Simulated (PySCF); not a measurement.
Gas-phase reaction: 2 GaH + 2 C4H10 (isobutane) ⇌ 2 GaH(CH3)2 + C4H8 (isobutene)

Energies from PySCF, thermal terms from the rigid-rotor harmonic-oscillator model, ideal gas at 1 bar. † marks an energy on the PBE0/def2-TZVP geometry and frequencies; other levels use their own. MP2 and CCSD(T) freeze the core. 6-31G* has spherical d functions here. All species are closed-shell singlets. B3LYP is the form with VWN-RPA correlation. Ga: all electrons, no relativistic terms. Methyl groups turn as free rotors in GaH(CH3)2. GaH, GaH(CH3)2: computed as isolated molecules; such fragments, hydroxides, amides, oligomers or adducts are transient or little studied in the gas. MP2 isn't extrapolated to the basis-set limit; its ΔH°(298 K) is -104.7 kJ in def2-SVP and -160.1 kJ in def2-TZVPP. CCSD(T) isn't extrapolated to the basis-set limit. The harmonic model lacks anharmonicity and excited electronic states, which grow with temperature; levels with a mode under 35 cm⁻¹ are left out. Internal rotation in C4H10 (isobutane), C4H8 (isobutene) is treated as a harmonic vibration of one conformer, which makes the entropy rough.

ΔH° and ΔS° at 298 K: B3LYP/def2-TZVP† -86 kJ, -56 J/K; CCSD(T)/def2-SVP† -64 kJ, -56 J/K; HF/6-31G* -43 kJ, -56 J/K; HF/def2-TZVP† -67 kJ, -56 J/K; MP2/def2-TZVPP† -160 kJ, -56 J/K; PBE/def2-SVP -86 kJ, -53 J/K.

**Question.** With the heat capacities included, give log10 K (1 bar) at 500, 600, 1200, 2000, 2500 K from B3LYP/def2-TZVP†, CCSD(T)/def2-SVP†, HF/6-31G*, HF/def2-TZVP†, MP2/def2-TZVPP†, PBE/def2-SVP.

**Answer.** 
| T (K) | B3LYP/def2-TZVP† | CCSD(T)/def2-SVP† | HF/6-31G* | HF/def2-TZVP† | MP2/def2-TZVPP† | PBE/def2-SVP |
|---|---|---|---|---|---|---|
| 500 | 6.1 | 3.9 | 1.6 | 4.2 | 13.9 | 6.3 |
| 600 | 4.7 | 2.8 | 0.9 | 3.1 | 11.2 | 4.9 |
| 1200 | 1.2 | 0.3 | -0.7 | 0.4 | 4.4 | 1.4 |
| 2000 | -0.2 | -0.8 | -1.3 | -0.7 | 1.7 | 0.0 |
| 2500 | -0.6 | -1.1 | -1.5 | -1.0 | 0.9 | -0.4 |
